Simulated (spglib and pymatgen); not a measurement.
```cif
data_Cs12F36Na6Ti6
_chemical_formula_sum 'Cs12 Na6 Ti6 F36'
_space_group_name_H-M_alt 'R-3m :H'
_space_group_IT_number 166
_space_group_name_Hall '-R 3 2"'
_cell_length_a 6.38678
_cell_length_b 6.38678
_cell_length_c 31.38836
_cell_angle_alpha 90.000
_cell_angle_beta 90.000
_cell_angle_gamma 120.000
loop_
_atom_site_label
_atom_site_type_symbol
_atom_site_symmetry_multiplicity
_atom_site_Wyckoff_symbol
_atom_site_fract_x
_atom_site_fract_y
_atom_site_fract_z
_atom_site_occupancy
Cs1 Cs 6 c 0.00000 0.00000 0.28156 1
Cs2 Cs 6 c 0.00000 0.00000 0.12799 1
Na1 Na 6 c 0.00000 0.00000 0.40278 1
Ti1 Ti 3 a 0.00000 0.00000 0.00000 1
Ti2 Ti 3 b 0.00000 0.00000 0.50000 1
F1 F 18 h 0.14872 0.29745 0.03680 1
F2 F 18 h 0.04687 0.52344 0.12792 1
```

### Question
How many optical modes are there at Γ, of which symmetry, and which show in IR and Raman spectra?

### Answer
Point group -3m, 20 atoms in the primitive cell, 60 modes. Γ = 7A1g + 2A2g + 9Eg + 2A1u + 9A2u + 11Eu. Acoustic: A2u + Eu. IR active: 8A2u + 10Eu. Raman active: 7A1g + 9Eg. Silent: 2A2g + 2A1u. (Labels as in phonopy's character tables, standard setting.)

Structure: Materials Project mp-15634, relaxed with DFT. (spglib and pymatgen; tolerance 0.01 Å.)
